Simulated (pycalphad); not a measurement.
Source of the numbers: pycalphad with the COST 507 light-alloy database (1999); pressure 1 atm. These are 1990s assessments: newer ones move some temperatures and phases. Phase fractions are per mole of atoms.

Task: Give the equilibrium state of Mn-0.26Mg (at.%) at 900 K.

Result: CBCC_A12, fraction 0.997, with 0.01 Mg at.%; HCP_A3, fraction 0.003, with 99.14 Mg at.%.

Task: Give the equilibrium state of Mn-0.26Mg (at.%) at 1050 K.

Result: 
```
T = 1050.00 K, P = 101325 Pa, N = 1 mol of atoms
G = -51094 J/mol, H = 26914 J/mol, S = 74.29 J/(mol K)  (SER reference)
chemical potentials (J/mol): Mn -51094, Mg -51088
phase             fraction      x(Mn)      x(Mg)
CUB_A13             0.9976     0.9998    0.00023
LIQUID              0.0024     0.0162     0.9838
```

HCP_A3 is hcp; CBCC_A12 is α-Mn; CUB_A13 is β-Mn.
